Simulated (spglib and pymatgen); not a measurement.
```
CELL_PARAMETERS angstrom
      0.00000     7.14729    12.60490
      2.90121     0.00000    12.60490
      2.90121     7.14729     0.00000
ATOMIC_POSITIONS crystal
  Rb 0.32113 0.32113 0.67887
  Rb 0.67887 0.67887 0.32113
  Rb 0.92887 0.92887 0.57113
  Rb 0.57113 0.57113 0.92887
  Ta 0.50000 0.50000 0.50000
  Ta 0.75000 0.75000 0.75000
  Cu 0.00000 0.00000 0.00000
  Cu 0.25000 0.25000 0.25000
  Se 0.29930 0.59034 0.89688
  Se 0.59034 0.29930 0.21348
  Se 0.21348 0.89688 0.59034
  Se 0.89688 0.21348 0.29930
  Se 0.95070 0.65966 0.35312
  Se 0.65966 0.95070 0.03652
  Se 0.03652 0.35312 0.65966
  Se 0.35312 0.03652 0.95070
```

Write the same structure as an XYZ file.


```xyz
16
Lattice="0.0000 7.1473 12.6049 2.9012 0.0000 12.6049 2.9012 7.1473 0.0000" Properties=species:S:1:pos:R:3 pbc="T T T"
Rb     2.9012     7.1473     8.0956
Rb     2.9012     7.1473    17.1142
Rb     4.3518    10.7209    23.4166
Rb     4.3518    10.7209    14.3981
Ta     2.9012     7.1473    12.6049
Ta     4.3518    10.7209    18.9073
Cu     0.0000     0.0000     0.0000
Cu     1.4506     3.5736     6.3024
Se     4.3147     8.5494    11.2138
Se     1.4877     5.7451    11.2138
Se     4.3147     5.7451    13.9960
Se     1.4877     8.5494    13.9960
Se     2.9383     9.3188    20.2984
Se     2.8641     4.9758    20.2984
Se     2.9383     4.9758     4.9114
Se     2.8641     9.3188     4.9114
```

The structure is the DFT-relaxed one (GGA, GGA+U or r2SCAN) of Materials Project entry mp-11924. (spglib and pymatgen; tolerance 0.01 Å.)
